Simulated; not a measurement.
Planning a run of the program on SnSeS (layered bulk) (P3m1). The input:

The structure was built from a prototype and need not be the compound's stable phase.

```yaml
crystal:
  lattice:
    - [3.7100148256, 0.0, 0.0]
    - [-1.8550074128, 3.2129670874, 0.0]
    - [0.0, 0.0, 5.6649084228]
  atoms:
    - { symbol: Sn, position: [0.0, 0.0, 0.508226209] }
    - { symbol: S, position: [0.3333333333, 0.6666666667, 0.7655549116] }
    - { symbol: Se, position: [0.6666666667, 0.3333333333, 0.2262188794] }
kpoints:
  mp_grid: { grid: [6, 6, 4] }
hamiltonian:
  xc: pbesol
  pseudopotentials: { kind: paw, paw: { folder: soft_1 }, xc_functional: pbe }
scf:
  occupations: { method: fixed }
gw:
  n_empty_bands: 281
  ecut_chi: 150.0
  qp_bands: [v2, c2]
  qp_kpoints: band_edges
  screening: { model: contour_deformation }
```

```sh
dft run input.yaml --threads 2 --pin off --max-ram 92160MiB --backend cuda --events-out ev --progress --plain --runs-dir out --devices 1 --max-vram 13GiB
```

Question: How long will it take on 1 × NVIDIA H100 80GB HBM3 (shared by 6 runs) with 2 threads of AMD EPYC 7R13 (Zen 3), shared host, and how much memory?

It took 25 s; on shared hardware allow 13 s to 50 s. Peak host memory was 1.6 GiB. The sizes that set the cost: 1327 plane waves a state, 24 irreducible k points, 299 bands summed, 299 plane waves in the screening and 8 SCF cycles.

The screening grows as filled bands × empty bands × pairs of k points, times the square of the screening basis for the matrix.

[Paths, hosts, dates, memory and timing lines, banners, echoed tables and standing remarks are left out of the program output.]

[Logs are printed without paths, hosts, clocks, repeated set-up lines and the standing remarks that a program may print on its own settings, such as how far it seeks lower states.]

[Runs of the session that timed out or met a known fault of the program may be left out.]

[Cells called generated may have been cut or substituted from an entry of the Crystallography Open Database or the Materials Project.]

[Hosts, paths, dates, database ids (printed as entryN), source tags and the programs' standing remarks are cut or masked in the printed files.]
